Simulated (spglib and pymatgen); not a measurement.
# SrLuCuSe3 in Cmcm

```cif
data_Cu4Lu4Se12Sr4
_chemical_formula_sum 'Sr4 Lu4 Cu4 Se12'
_space_group_name_H-M_alt 'Cmcm'
_space_group_IT_number 63
_space_group_name_Hall '-C 2c 2'
_cell_length_a 4.05943
_cell_length_b 13.54763
_cell_length_c 10.44620
_cell_angle_alpha 90.000
_cell_angle_beta 90.000
_cell_angle_gamma 90.000
loop_
_atom_site_label
_atom_site_type_symbol
_atom_site_symmetry_multiplicity
_atom_site_Wyckoff_symbol
_atom_site_fract_x
_atom_site_fract_y
_atom_site_fract_z
_atom_site_occupancy
Sr1 Sr 4 c 0.00000 0.24871 0.75000 1
Lu1 Lu 4 a 0.00000 0.00000 0.00000 1
Cu1 Cu 4 c 0.00000 0.47076 0.25000 1
Se1 Se 8 f 0.00000 0.36221 0.06153 1
Se2 Se 4 c 0.00000 0.07742 0.25000 1
```

Q: How many optical modes are there at Γ, of which symmetry, and which show in IR and Raman spectra?

A: Point group mmm, 12 atoms in the primitive cell, 36 modes. Γ = 5Ag + 4B1g + B2g + 5B3g + 2Au + 7B1u + 7B2u + 5B3u. Acoustic: B1u + B2u + B3u. IR active: 6B1u + 6B2u + 4B3u. Raman active: 5Ag + 4B1g + B2g + 5B3g. Silent: 2Au. (Labels as in phonopy's character tables, standard setting.)

Coordinates from mp-568191 of the Materials Project (computed, not measured). Analysis: spglib and pymatgen, 0.01 Å.
